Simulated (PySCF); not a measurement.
Gas-phase reaction: Si(CH₃)₄ + 5 N ⇌ SiN + 4 CH₂NH

Computed with PySCF and rigid-rotor harmonic-oscillator thermochemistry at 1 bar. † marks an energy on the PBE0/def2-TZVP geometry and frequencies; other levels use their own. 6-31G* has spherical d functions here. Open shells (unrestricted): N (multiplicity 4), SiN (multiplicity 2); the rest are closed-shell singlets. B3LYP is the form with VWN-RPA correlation. CH₂NH: computed as isolated molecules; such fragments, hydroxides, amides, oligomers or adducts are transient or little studied in the gas.

```tsv
level	ΔH°(298 K), kJ
B3LYP/6-31G*	…
BLYP/def2-TZVP†	-1563
M06-2X/def2-TZVP†	…
PBE0/def2-TZVP	…
LDA/def2-TZVP†	-1759
ωB97M-V/def2-TZVP†	-1314
ωB97X-V/def2-TZVP†	-1291
```

**Question.** What belongs in the gaps?

**Answer.** 
- B3LYP/6-31G*, ΔH°(298 K), kJ: -1318
- M06-2X/def2-TZVP†, ΔH°(298 K), kJ: -1282
- PBE0/def2-TZVP, ΔH°(298 K), kJ: -1295
